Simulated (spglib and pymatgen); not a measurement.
Co(BW)$_{3}$: orthorhombic, a = 3.1682 Å, b = 8.4225 Å, c = 10.7389 Å, α = 90.00°, β = 90.00°, γ = 90.00°.

### Question
Give the spacings of the planes (-1 -2 3) and (-2 -1 3) and the angle between them.

### Answer
d(-1 -2 3) = 2.067 Å, d(-2 -1 3) = 1.428 Å, angle between normals 25.6°; both lie in the zone [-1 -1 -1].

### Question
Give the spacings of the planes (230) and (1 2 -1) and the angle between them.

### Answer
d(230) = 1.380 Å, d(1 2 -1) = 2.464 Å, angle between normals 15.2°; both lie in the zone [-3 2 1].

### Question
Give the spacings of the planes (011) and (2 -1 0) and the angle between them.

### Answer
d(011) = 6.627 Å, d(2 -1 0) = 1.557 Å, angle between normals 98.4°; both lie in the zone [1 2 -2].

Structure: Materials Project mp-27768, relaxed with DFT. Analysis: spglib and pymatgen, 0.01 Å.
